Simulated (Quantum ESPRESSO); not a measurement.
Quadrupole interaction in BeF$_{2}$ (changed cell)

```xyz
9
Lattice="4.8650 0.0000 0.0000 -2.4325 4.2132 0.0000 0.0000 0.0000 5.3323" Properties=species:S:1:pos:R:3 pbc="T T T"
Be    -1.2163     2.1066     3.5549
Be     2.4325     0.0000     0.0000
Be     1.2163     2.1066     1.7774
F      2.4325     2.4890     2.6662
F     -0.9393     3.3511     4.4436
F      1.4932     0.8621     0.8887
F      0.0000     1.7243     2.6662
F      3.3718     0.8621     4.4436
F      0.9393     3.3511     0.8887
```
The cell was made here from a computed Materials Project entry: F4 and its equivalents moved by 0.04 Å along (0.00, 1.00, 0.00), space group kept. The parent is BeF2 in P6₂22; whether this form has been observed was not checked. Stability against distortions was not tested.

Computed: field gradients by PBE PAW (JTH datasets; density from pw.x of a modified build of Quantum ESPRESSO, gradients reconstructed from it by a script), 22.5 Ha, k-mesh 5×5×4 through Γ.

```
site                        site symmetry  Vzz (a.u.)   η_Q       ∣C_Q∣ (MHz)
--------------------------  -------------  ----------  ----  ----------------
Be (atoms 1, 2, 3)                    222  under 0.02     –  under 0.25 (⁹Be)
F (atoms 4, 5, 6, 7, 8, 9)              2       1.137  0.09                 –
```

Quadrupole moments taken as inputs (sizes, barn, from the tables of PySCF and pymatgen): ⁹Be 0.0529.

Convention: |Vzz| is the largest principal value, η_Q = (Vxx − Vyy)/Vzz, |C_Q| = |eQVzz/h|. Cores are frozen. Against all-electron runs on small test molecules, this scheme's |Vzz| missed by −6 to +4 % (−29 % in KF) on F.
